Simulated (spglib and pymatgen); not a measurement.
Nd$_{6}$Ge$_{3}$Se$_{14}$ structure problem

The cell below is in an arbitrary setting: basis, origin, orientation and order of atoms are not standard.

```
Nd6Ge3Se14
1.0
    0.00000     0.00000    -6.08310
   16.00241    -9.23899    -6.08310
    5.33414    -9.23899     0.00000
Ge Nd Se
3 6 14
Direct
  0.91630   0.69054   0.13136
  0.23766   0.02388   0.13136
  0.39603   0.35721   0.13136
  0.51126   0.33358   0.61656
  0.87736   0.46138   0.71886
  0.77736   0.56138   0.03136
  0.02606   0.81878   0.23186
  0.92556   0.91928   0.54566
  0.28986   0.04888   0.64386
  0.58366   0.78408   0.19886
  0.93176   0.43598   0.47946
  0.77823   0.35721   0.13136
  0.92946   0.17288   0.06536
  0.51616   0.85158   0.71576
  0.25866   0.59888   0.05766
  0.90996   0.94758   0.78266
  0.99546   0.10688   0.81636
  0.00696   0.58948   0.74966
  0.31046   0.79188   0.51236
  0.61916   0.02388   0.13136
  0.38866   0.20778   0.19796
  0.33236   0.52518   0.55376
  0.32206   0.27438   0.44646
```

Task: What is the symmetry of this crystal? Give space group, standard cell and sites.

Result: Trigonal, point group 3, Pearson symbol hP23; the primitive cell holds 23 atoms. Sites, in one of the equivalent choices of origin:

Space group P3 (No. 143); a = b = 10.6683 Å, c = 6.0831 Å, α = β = 90.00°, γ = 120.00°

```
atom  site  symmetry       x       y       z
----  ----  --------  ------  ------  ------
Nd      3d         1  0.2287  0.3570  0.2447
Nd      3d         1  0.3583  0.1292  0.7508
Ge      1b       3..  0.3333  0.6667  0.8280
Ge      1c       3..  0.6667  0.3333  0.3363
Ge      1a       3..  0.0000  0.0000  0.4827
Se      1b       3..  0.3333  0.6667  0.4465
Se      1c       3..  0.6667  0.3333  0.9541
Se      3d         1  0.1013  0.5177  0.9872
Se      3d         1  0.5838  0.1011  0.4931
Se      3d         1  0.1610  0.2546  0.7218
Se      3d         1  0.2570  0.0917  0.2320
```

Structure: Materials Project mp-1220273, relaxed with DFT. (spglib and pymatgen; tolerance 0.01 Å.)
